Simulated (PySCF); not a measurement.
Gas-phase reaction: 2 GeO + O₂ → 2 GeO₂

Method: PySCF energies plus ideal-gas RRHO corrections (1 bar). † marks an energy on the PBE0/def2-TZVP geometry and frequencies. MP2 freezes the core. Open shells (unrestricted): O₂ (multiplicity 3); the rest are closed-shell singlets. B3LYP is the form with VWN-RPA correlation. Ge: all electrons, no relativistic terms. GeO₂: computed as isolated molecules; such fragments, hydroxides, amides, oligomers or adducts are transient or little studied in the gas. MP2 isn't extrapolated to the basis-set limit.

```json
[
 {"level": "B3LYP/def2-TZVP†", "ΔH°(298 K), kJ": "-59"},
 {"level": "M06-2X/def2-TZVP†", "ΔH°(298 K), kJ": "-107"},
 {"level": "MP2/def2-SVP†", "ΔH°(298 K), kJ": "(withheld)"},
 {"level": "PBE/def2-TZVP†", "ΔH°(298 K), kJ": "-104"},
 {"level": "r2SCAN/def2-TZVP†", "ΔH°(298 K), kJ": "(withheld)"}
]
```

Problem. What belongs in the gaps?

Solution. 
- MP2/def2-SVP†, ΔH°(298 K), kJ: -79
- r2SCAN/def2-TZVP†, ΔH°(298 K), kJ: -102
